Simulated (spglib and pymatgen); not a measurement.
```yaml
crystal:
  lattice:
    - [3.36720, -4.77921, 0.00000]
    - [3.36720, 4.77921, 0.00000]
    - [0.00000, 0.00000, 3.39231]
  atoms:
    - { symbol: Ca, position: [0.50000, 0.50000, 0.00000] }
    - { symbol: Ca, position: [0.50000, 0.00000, 0.50000] }
    - { symbol: Ca, position: [0.00000, 0.50000, 0.50000] }
    - { symbol: Cd, position: [0.00000, 0.00000, 0.00000] }
    - { symbol: O, position: [0.25260, 0.74740, 0.00000] }
    - { symbol: O, position: [0.74740, 0.25260, 0.00000] }
    - { symbol: O, position: [0.25271, 0.25271, 0.50000] }
    - { symbol: O, position: [0.74729, 0.74729, 0.50000] }
```

Task: Compute the reciprocal basis b1, b2, b3 (a_i·b_j = 2π δ_ij).

Result: rows in 1/Å:
```
 0.9330  -0.6573   0.0000
 0.9330   0.6573   0.0000
 0.0000   0.0000   1.8522
```

Zone volume 2.272 Å⁻³.

Task: How many irreducible k-points remain of a Γ-centred 8×8×13 mesh, with time reversal?

Result: 147 of 832.

The structure is the DFT-relaxed one (GGA, GGA+U or r2SCAN) of Materials Project entry mp-755287. Worked out with spglib and pymatgen to 0.01 Å.
